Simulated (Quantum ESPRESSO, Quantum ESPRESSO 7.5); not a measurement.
## KSrCl3 (cubic perovskite type): gap and tunnelling decay against the lattice constant

Wanted: energy, gap and decay constants of KSrCl3 (cubic perovskite type) over a range of lattice constants.

Program: Quantum ESPRESSO 7.5. Level of theory: plane-wave DFT, PBE, GBRV ultrasoft pseudopotentials. Results are calculated unless marked as measured.

The structure was built from a prototype and need not be the compound's stable phase.

## (1) Set-up

Symmetry: Pm-3m, No. 221, cubic system. The conventional cell has a = 5.331 Å, b = 5.331 Å, c = 5.331 Å, α = 90.00°, β = 90.00°, γ = 90.00°. Nearest to K lie 12 Cl at 3.77 Å. Nearest to Cl lie 2 Sr at 2.67 Å and 4 K at 3.77 Å. Nearest to Sr lie 6 Cl at 2.67 Å. Farther neighbours and most contacts between anions are not listed.

## (2) Ground state, a = 5.331 Å

pwcond needs a cell whose third axis lies along the current and stands perpendicular to the other two.

a0.scf.in

```
&control
  prefix = 'a0.scf'
  outdir = './out'
  pseudo_dir = './pseudo'
  calculation = 'scf'
  tprnfor = .true.
/
&system
  ibrav = 0
  nat = 5
  ntyp = 3
  ecutwfc = 40
  ecutrho = 200
  occupations = 'fixed'
  nbnd = 24
/
&electrons
  conv_thr = 1e-09
  mixing_beta = 0.6
  electron_maxstep = 120
/
ATOMIC_SPECIES
  K   39.0983  k_pbe_v1.4.uspp.F.UPF
  Cl  35.4500  cl_pbe_v1.4.uspp.F.UPF
  Sr  87.6200  sr_pbe_v1.uspp.F.UPF
CELL_PARAMETERS angstrom
  5.33100000000000 0.00000000000000 0.00000000000000
  0.00000000000000 5.33100000000000 0.00000000000000
  0.00000000000000 0.00000000000000 5.33100000000000
ATOMIC_POSITIONS crystal
  K   0.000000000000 0.000000000000 0.000000000000
  Cl  0.500000000000 0.500000000000 0.000000000000
  Sr  0.500000000000 0.500000000000 0.500000000000
  Cl  0.500000000000 0.000000000000 0.500000000000
  Cl  0.000000000000 0.500000000000 0.500000000000
K_POINTS automatic
  6 6 6 0 0 0
```

Started as:

```console
$ OMP_NUM_THREADS=1 mpirun -n 4 pw.x -nk 4 -in a0.scf.in > a0.scf.out
```

Log:

```text
Program PWSCF v.7.5 starts
[citation notice left out]

     Parallel version (MPI & OpenMP), running on       4 processor cores
     Number of MPI processes:                 4
     Threads/MPI process:                     1

     MPI processes distributed on     1 nodes
[...]
Current dimensions of program PWSCF are:
     Max number of different atomic species (ntypx) = 10
     Max number of k-points (npk) =  40000
     Max angular momentum in pseudopotentials (lmaxx) =  4
     Message from routine setup:
     using ibrav=0 with symmetry is DISCOURAGED, use correct ibrav instead

     K-points division:     npool     =       4
     Subspace diagonalization in iterative solution of the eigenvalue problem:
     a serial algorithm will be used

     G-vector sticks info
     --------------------
     sticks:   dense  smooth     PW     G-vecs:    dense   smooth      PW
     Sum        1617    1305    377                48885    35033    5575

     Using Slab Decomposition

     bravais-lattice index     =            0
     lattice parameter (alat)  =      10.0741  a.u.
     unit-cell volume          =    1022.4043 (a.u.)^3
     number of atoms/cell      =            5
     number of atomic types    =            3
     number of electrons       =        40.00
     number of Kohn-Sham states=           24
     kinetic-energy cutoff     =      40.0000  Ry
     charge density cutoff     =     200.0000  Ry
     scf convergence threshold =      1.0E-09
     mixing beta               =       0.6000
     number of iterations used =            8  plain     mixing
     Exchange-correlation= SLA  PW   PBE  PBE
                           (   1   4   3   4   0   0   0)

     celldm(1)=  10.074130  celldm(2)=   0.000000  celldm(3)=   0.000000
     celldm(4)=   0.000000  celldm(5)=   0.000000  celldm(6)=   0.000000

     crystal axes: (cart. coord. in units of alat)
               a(1) = (   1.000000   0.000000   0.000000 )
               a(2) = (   0.000000   1.000000   0.000000 )
               a(3) = (   0.000000   0.000000   1.000000 )

     reciprocal axes: (cart. coord. in units 2 pi/alat)
               b(1) = (  1.000000  0.000000  0.000000 )
               b(2) = (  0.000000  1.000000  0.000000 )
               b(3) = (  0.000000  0.000000  1.000000 )

     PseudoPot. # 1 for K  read from file:
     ./pseudo/k_pbe_v1.4.uspp.F.UPF
     Pseudo is Ultrasoft + core correction, Zval =  9.0
     Generated by new atomic code, or converted to UPF format
     Using radial grid of  841 points,  6 beta functions with:
                l(1) =   0
                l(2) =   0
                l(3) =   1
                l(4) =   1
                l(5) =   2
                l(6) =   2
     Q(r) pseudized with  6 coefficients,  rinner =    1.500   1.500   1.500
                                                       1.500   1.500

     PseudoPot. # 2 for Cl read from file:
     ./pseudo/cl_pbe_v1.4.uspp.F.UPF
     Pseudo is Ultrasoft + core correction, Zval =  7.0
     Generated by new atomic code, or converted to UPF format
     Using radial grid of  909 points,  6 beta functions with:
                l(1) =   0
                l(2) =   0
                l(3) =   1
                l(4) =   1
                l(5) =   2
                l(6) =   2
     Q(r) pseudized with  8 coefficients,  rinner =    1.300   1.300   1.300
                                                       1.300   1.300

     PseudoPot. # 3 for Sr read from file:
     ./pseudo/sr_pbe_v1.uspp.F.UPF
     Pseudo is Ultrasoft + core correction, Zval = 10.0
     Generated by new atomic code, or converted to UPF format
     Using radial grid of  883 points,  6 beta functions with:
                l(1) =   0
                l(2) =   0
                l(3) =   1
                l(4) =   1
                l(5) =   2
                l(6) =   2
     Q(r) pseudized with  6 coefficients,  rinner =    1.400   1.400   1.400
                                                       1.400   1.400

     atomic species   valence    mass     pseudopotential
     K                 9.00    39.09830     K ( 1.00)
     Cl                7.00    35.45000     Cl( 1.00)
     Sr               10.00    87.62000     Sr( 1.00)

     48 Sym. Ops., with inversion, found

   Cartesian axes

     site n.     atom                  positions (alat units)
         1        K      tau(   1) = (   0.0000000   0.0000000   0.0000000  )
         2        Cl     tau(   2) = (   0.5000000   0.5000000   0.0000000  )
         3        Sr     tau(   3) = (   0.5000000   0.5000000   0.5000000  )
         4        Cl     tau(   4) = (   0.5000000   0.0000000   0.5000000  )
         5        Cl     tau(   5) = (   0.0000000   0.5000000   0.5000000  )

     number of k points=    20
                       cart. coord. in units 2pi/alat
        k(    1) = (   0.0000000   0.0000000   0.0000000), wk =   0.0092593
        k(    2) = (   0.0000000   0.0000000   0.1666667), wk =   0.0555556
        k(    3) = (   0.0000000   0.0000000   0.3333333), wk =   0.0555556
        k(    4) = (   0.0000000   0.0000000  -0.5000000), wk =   0.0277778
        k(    5) = (   0.0000000   0.1666667   0.1666667), wk =   0.1111111
        k(    6) = (   0.0000000   0.1666667   0.3333333), wk =   0.2222222
        k(    7) = (   0.0000000   0.1666667  -0.5000000), wk =   0.1111111
        k(    8) = (   0.0000000   0.3333333   0.3333333), wk =   0.1111111
        k(    9) = (   0.0000000   0.3333333  -0.5000000), wk =   0.1111111
        k(   10) = (   0.0000000  -0.5000000  -0.5000000), wk =   0.0277778
[...]
k(   20) = (  -0.5000000  -0.5000000  -0.5000000), wk =   0.0092593

     Dense  grid:    48885 G-vectors     FFT dimensions: (  45,  45,  45)

     Smooth grid:    35033 G-vectors     FFT dimensions: (  45,  45,  45)

     Estimated max dynamical RAM per process >      84.84 MB

     Estimated total dynamical RAM >     303.56 MB

     Initial potential from superposition of free atoms

     starting charge      39.4629, renormalised to      40.0000

     negative rho (up, down):  1.113E-01 0.000E+00
     Starting wfcs are   33 randomized atomic wfcs

     total cpu time spent up to now is        1.2 secs

     per-process dynamical memory:    73.0 Mb

     Self-consistent Calculation

     iteration #  1     ecut=    40.00 Ry     beta= 0.60
     Davidson diagonalization with overlap
     ethr =  1.00E-02,  avg # of iterations =  3.8

     Threshold (ethr) on eigenvalues was too large:
     Diagonalizing with lowered threshold

     Davidson diagonalization with overlap
     ethr =  4.52E-04,  avg # of iterations =  4.9

     negative rho (up, down):  1.121E-01 0.000E+00

     total cpu time spent up to now is        2.9 secs

     total energy              =    -227.73428923 Ry
     estimated scf accuracy    <       0.17076179 Ry

     iteration #  2     ecut=    40.00 Ry     beta= 0.60
[...]
negative rho (up, down):  1.114E-01 0.000E+00

[...]
total energy              =    -227.78004906 Ry
     estimated scf accuracy    <       0.01566599 Ry

     iteration #  3     ecut=    40.00 Ry     beta= 0.60
[...]
negative rho (up, down):  1.112E-01 0.000E+00

[...]
total energy              =    -227.78222894 Ry
     estimated scf accuracy    <       0.00149590 Ry

     iteration #  4     ecut=    40.00 Ry     beta= 0.60
[...]
negative rho (up, down):  1.112E-01 0.000E+00

[...]
total energy              =    -227.78256083 Ry
     estimated scf accuracy    <       0.00010987 Ry

     iteration #  5     ecut=    40.00 Ry     beta= 0.60
[...]
negative rho (up, down):  1.111E-01 0.000E+00

[...]
total energy              =    -227.78261000 Ry
     estimated scf accuracy    <       0.00000317 Ry

     iteration #  6     ecut=    40.00 Ry     beta= 0.60
[...]
c_bands:  1 eigenvalues not converged
[...]
negative rho (up, down):  1.111E-01 0.000E+00

[...]
total energy              =    -227.78261362 Ry
     estimated scf accuracy    <       0.00000008 Ry

     iteration #  7     ecut=    40.00 Ry     beta= 0.60
[...]
negative rho (up, down):  1.111E-01 0.000E+00

[...]
total energy              =    -227.78261378 Ry
     estimated scf accuracy    <       0.00000002 Ry

     iteration #  8     ecut=    40.00 Ry     beta= 0.60
[...]
negative rho (up, down):  1.111E-01 0.000E+00

[...]
total energy              =    -227.78261379 Ry
     estimated scf accuracy    <          5.2E-09 Ry

     iteration #  9     ecut=    40.00 Ry     beta= 0.60
[...]
negative rho (up, down):  1.111E-01 0.000E+00

[...]
End of self-consistent calculation

          k = 0.0000 0.0000 0.0000 (  4385 PWs)   bands (ev):

   -29.4733 -26.4602 -11.8032 -11.8032 -11.8032 -10.9353 -10.6640 -10.6640
    -9.9082  -9.9082  -9.9082   0.7425   0.7425   0.7425   1.3501   1.3501
     1.3501   1.7850   1.7850   1.7850   6.7215   7.9575   7.9575   7.9575

          k = 0.0000 0.0000 0.1667 (  4364 PWs)   bands (ev):

   -29.4729 -26.4602 -12.0668 -11.8022 -11.8022 -10.8749 -10.6630 -10.3750
    -9.9079  -9.9079  -9.8994   0.6387   0.7638   0.7638   1.2921   1.2921
     1.3123   1.4337   1.7541   1.7541   7.0188   8.0203   8.2603   8.2603

          k = 0.0000 0.0000 0.3333 (  4368 PWs)   bands (ev):

   -29.4721 -26.4601 -12.3922 -11.8002 -11.8002 -10.8711 -10.6609  -9.9076
    -9.9076  -9.8829  -9.8697   0.3058   0.8329   0.8329   0.9437   1.1393
     1.1393   1.2391   1.7102   1.7102   7.7577   8.1643   9.0046   9.0047

          k = 0.0000 0.0000-0.5000 (  4356 PWs)   bands (ev):

   -29.4717 -26.4600 -12.5147 -11.7993 -11.7993 -10.8751 -10.6599  -9.9072
    -9.9072  -9.8746  -9.6446   0.0612   0.8058   0.9351   0.9351   0.9923
     0.9923   1.2037   1.6945   1.6945   8.2493   8.5195   8.7981   9.5492

          k = 0.0000 0.1667 0.1667 (  4373 PWs)   bands (ev):

   -29.4725 -26.4601 -12.0750 -12.0569 -11.8012 -10.7951 -10.4279 -10.3411
    -9.9076  -9.9033  -9.8947   0.5561   0.7472   0.7832   1.0897   1.2467
     1.3610   1.3872   1.5424   1.7136   7.2831   8.3098   8.3318   8.5082

          k = 0.0000 0.1667 0.3333 (  4372 PWs)   bands (ev):

   -29.4717 -26.4600 -12.3916 -12.0643 -11.7993 -10.7841 -10.3934  -9.9408
    -9.9071  -9.8812  -9.8352   0.2806   0.6156   0.8335   0.8463   1.0995
     1.1194   1.4040   1.5094   1.6522   7.9627   8.4605   9.0548   9.1446

[...]
highest occupied, lowest unoccupied level (ev):     1.9066    6.7215

!    total energy              =    -227.78261379 Ry
     estimated scf accuracy    <          1.2E-11 Ry

     The total energy is the sum of the following terms:
     one-electron contribution =     -70.65891822 Ry
     hartree contribution      =      48.49807567 Ry
     xc contribution           =     -56.05768088 Ry
     ewald contribution        =    -149.56409037 Ry

     convergence has been achieved in   9 iterations

     negative rho (up, down):  1.111E-01 0.000E+00

     Forces acting on atoms (cartesian axes, Ry/au):

     atom    1 type  1   force =     0.00000000    0.00000000    0.00000000
     atom    2 type  2   force =     0.00000000    0.00000000    0.00000000
     atom    3 type  3   force =     0.00000000    0.00000000    0.00000000
     atom    4 type  2   force =     0.00000000    0.00000000    0.00000000
     atom    5 type  2   force =     0.00000000    0.00000000    0.00000000

     Total force =     0.000000     Total SCF correction =     0.000000

[...]
=------------------------------------------------------------------------------=
   JOB DONE.
=------------------------------------------------------------------------------=
```

Run time: 13 s. Hardware: 4 MPI ranks of Intel Xeon Platinum 8488C (Sapphire Rapids), shared host; peak memory 0.49 GiB; 49 s of CPU time.

Numbers from this step:

| Property | Result |
| --- | --- |
| free energy | -3099.1403 eV |
| valence top, on the run's zero | 1.907 eV |
| conduction bottom, on the run's zero | 6.721 eV |
| gap by band count | 4.815 eV |

[end of part 1 of 4]

[Logs are printed without paths, hosts, clocks, repeated set-up lines and the standing remarks that a program may print on its own settings, such as how far it seeks lower states.]

[Hosts, paths, dates, database ids (printed as entryN), source tags and the programs' standing remarks are cut or masked in the printed files.]

[Maps of the electrostatic potential energy from the unnamed code leave out the sawtooth potential of an applied field or a dipole correction, so their vacuum need not be flat; planar profiles and work functions include it.]
